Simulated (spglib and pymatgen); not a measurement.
```cif
data_H24Al4Br4O16
_chemical_formula_sum 'Al4 H24 Br4 O16'
_space_group_name_H-M_alt 'C2/c'
_space_group_IT_number 15
_space_group_name_Hall '-C 2yc'
_cell_length_a 9.11160
_cell_length_b 13.57184
_cell_length_c 5.24594
_cell_angle_alpha 90.000
_cell_angle_beta 124.148
_cell_angle_gamma 90.000
loop_
_atom_site_label
_atom_site_type_symbol
_atom_site_symmetry_multiplicity
_atom_site_Wyckoff_symbol
_atom_site_fract_x
_atom_site_fract_y
_atom_site_fract_z
_atom_site_occupancy
Al1 Al 4 e 0.00000 0.04932 0.25000 1
H1 H 8 f 0.25695 0.42790 0.16976 1
H2 H 8 f 0.25571 0.14543 0.27584 1
H3 H 8 f 0.09292 0.21763 0.12892 1
Br1 Br 4 e 0.00000 0.65877 0.25000 1
O1 O 8 f 0.13488 0.03765 0.67820 1
O2 O 8 f 0.14836 0.16135 0.27304 1
```

Q: Decompose the zone-centre vibrations into irreducible representations and say which are IR or Raman active.

A: Point group 2/m, 24 atoms in the primitive cell, 72 modes. Γ = 17Ag + 19Bg + 17Au + 19Bu. Acoustic: Au + 2Bu. IR active: 16Au + 17Bu. Raman active: 17Ag + 19Bg. Silent: none. (Labels as in phonopy's character tables, standard setting.)

Q: Which tensor components does the point group allow?

A: Point group: 2/m
Centre of inversion: yes
Chiral (Sohncke) group: no
Spontaneous polarisation: forbidden
Dielectric tensor: 4 independent; non-zero ε11, ε22, ε33, ε13
Piezoelectric tensor: all zero
Elastic tensor: 13 independent; non-zero C11, C12, C13, C15, C22, C23, C25, C33, C35, C44, C46, C55, C66

(Cartesian frame: b along y, a along x; Voigt indices.)

Structure: Materials Project mp-1192001, relaxed with DFT. (spglib and pymatgen; tolerance 0.01 Å.)
